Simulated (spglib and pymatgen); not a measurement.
Space group Pnma (No. 62); a = 10.544 Å, b = 6.475 Å, c = 9.766 Å, α = β = γ = 90.00°

```json
[
 {"atom": "Tl", "site": "4c", "symmetry": ".m.", "x": "0.3247", "y": "0.2500", "z": "0.0245"},
 {"atom": "I", "site": "4c", "symmetry": ".m.", "x": "0.1503", "y": "0.2500", "z": "0.3495"},
 {"atom": "I", "site": "4c", "symmetry": ".m.", "x": "0.1263", "y": "0.7500", "z": "0.0435"},
 {"atom": "I", "site": "4c", "symmetry": ".m.", "x": "0.0818", "y": "0.2500", "z": "0.7670"}
]
```

Problem. How many optical modes are there at Γ, of which symmetry, and which show in IR and Raman spectra?

Solution. Point group mmm, 16 atoms in the primitive cell, 48 modes. Γ = 8Ag + 4B1g + 8B2g + 4B3g + 4Au + 8B1u + 4B2u + 8B3u. Acoustic: B1u + B2u + B3u. IR active: 7B1u + 3B2u + 7B3u. Raman active: 8Ag + 4B1g + 8B2g + 4B3g. Silent: 4Au. (Labels as in phonopy's character tables, standard setting.)

Coordinates from mp-28329 of the Materials Project (computed, not measured). By spglib and pymatgen, symprec 0.01 Å.
